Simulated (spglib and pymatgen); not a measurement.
**Zn2SbN3: a form to analyse**

Space group Cmc2₁ (No. 36); a = 9.997 Å, b = 5.754 Å, c = 5.406 Å, α = 90.00°, β = 90.00°, γ = 90.00°

```
atom  site  symmetry       x       y       z
----  ----  --------  ------  ------  ------
Zn      8b         1  0.1723  0.1626  0.2056
Sb      4a       m..  0.0000  0.6782  0.1948
N       8b         1  0.3353  0.3321  0.0805
N       4a       m..  0.0000  0.3422  0.0726
```

### Question
Which lines does a powder of this crystal give with neutron radiation (λ = 1.5401 Å)?

### Answer
Simulated powder pattern, neutron, λ = 1.5401 Å (kinematic, ideal powder, no thermal factors, coherent scattering alone; the 30 strongest lines at most, above 1 %, up to 2θ = 90°):

```json
[
 {"2θ (°)": "30.98", "I/Imax (%)": "64", "hkl": "(310)"},
 {"2θ (°)": "31.05", "I/Imax (%)": "30", "hkl": "(020)"},
 {"2θ (°)": "33.10", "I/Imax (%)": "60", "hkl": "(002)"},
 {"2θ (°)": "35.23", "I/Imax (%)": "58", "hkl": "(311)"},
 {"2θ (°)": "35.30", "I/Imax (%)": "30", "hkl": "(021)"},
 {"2θ (°)": "45.97", "I/Imax (%)": "34", "hkl": "(312)"},
 {"2θ (°)": "46.02", "I/Imax (%)": "16", "hkl": "(022)"},
 {"2θ (°)": "55.05", "I/Imax (%)": "45", "hkl": "(600)"},
 {"2θ (°)": "55.19", "I/Imax (%)": "90", "hkl": "(330)"},
 {"2θ (°)": "60.52", "I/Imax (%)": "100", "hkl": "(313)"},
 {"2θ (°)": "60.56", "I/Imax (%)": "51", "hkl": "(023)"},
 {"2θ (°)": "64.56", "I/Imax (%)": "17", "hkl": "(620)"},
 {"2θ (°)": "64.73", "I/Imax (%)": "9.5", "hkl": "(040)"},
 {"2θ (°)": "65.76", "I/Imax (%)": "37", "hkl": "(602)"},
 {"2θ (°)": "65.89", "I/Imax (%)": "74", "hkl": "(332)"},
 {"2θ (°)": "67.11", "I/Imax (%)": "21", "hkl": "(621)"},
 {"2θ (°)": "67.28", "I/Imax (%)": "9.1", "hkl": "(041)"},
 {"2θ (°)": "69.47", "I/Imax (%)": "2.0", "hkl": "(004)"},
 {"2θ (°)": "74.50", "I/Imax (%)": "15", "hkl": "(622)"},
 {"2θ (°)": "74.66", "I/Imax (%)": "8.5", "hkl": "(042)"},
 {"2θ (°)": "77.99", "I/Imax (%)": "2.0", "hkl": "(314)"},
 {"2θ (°)": "86.31", "I/Imax (%)": "65", "hkl": "(623)"},
 {"2θ (°)": "86.47", "I/Imax (%)": "31", "hkl": "(043)"},
 {"2θ (°)": "89.00", "I/Imax (%)": "1.0", "hkl": "(713)+(424)"},
 {"2θ (°)": "89.83", "I/Imax (%)": "12", "hkl": "(910)"}
]
```

The structure is the DFT-relaxed one (GGA, GGA+U or r2SCAN) of Materials Project entry mp-1029334. Worked out with spglib and pymatgen to 0.01 Å.
